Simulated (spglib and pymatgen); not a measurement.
Space group I4/mcm (No. 140); a = b = 10.694 Å, c = 5.182 Å, α = β = γ = 90.00°

```json
[
 {"atom": "Nb", "site": "4b", "symmetry": "-42m", "x": "0.0000", "y": "0.5000", "z": "0.2500"},
 {"atom": "Nb", "site": "16k", "symmetry": "m..", "x": "0.0711", "y": "0.2171", "z": "0.0000"},
 {"atom": "Ga", "site": "4a", "symmetry": "422", "x": "0.0000", "y": "0.0000", "z": "0.2500"},
 {"atom": "Sn", "site": "8h", "symmetry": "m.2m", "x": "0.3316", "y": "0.1684", "z": "0.0000"}
]
```

In the conventional cell, repeated periodically, the Nb atom at (0.0000, 0.5000, 0.2500) of the first cell is replaced by Sc; no atom relaxes.

### Question
Give the symmetry of the changed crystal and its independent sites.

### Answer
Tetragonal, point group -42m (order 8, from 16), Pearson symbol tP32. Sites in one of the equivalent settings:

Space group P-42m (No. 111); a = b = 10.6945 Å, c = 5.1817 Å, α = β = γ = 90.00°

```
atom  site  symmetry       x       y       z
----  ----  --------  ------  ------  ------
Sc      1d      -42m  0.5000  0.5000  0.0000
Nb      1b      -42m  0.5000  0.5000  0.5000
Nb      8o         1  0.2171  0.4289  0.2500
Ga      2e      222.  0.0000  0.5000  0.0000
Ga      2f      222.  0.0000  0.5000  0.5000
Sn      4n       ..m  0.3316  0.3316  0.7500
Nb      1c      -42m  0.0000  0.0000  0.5000
Nb      1a      -42m  0.0000  0.0000  0.0000
Nb      8o         1  0.0711  0.7171  0.2500
Sn      4n       ..m  0.1684  0.1684  0.2500
```

Coordinates from mp-17230 of the Materials Project (computed, not measured). (spglib and pymatgen; tolerance 0.01 Å.)
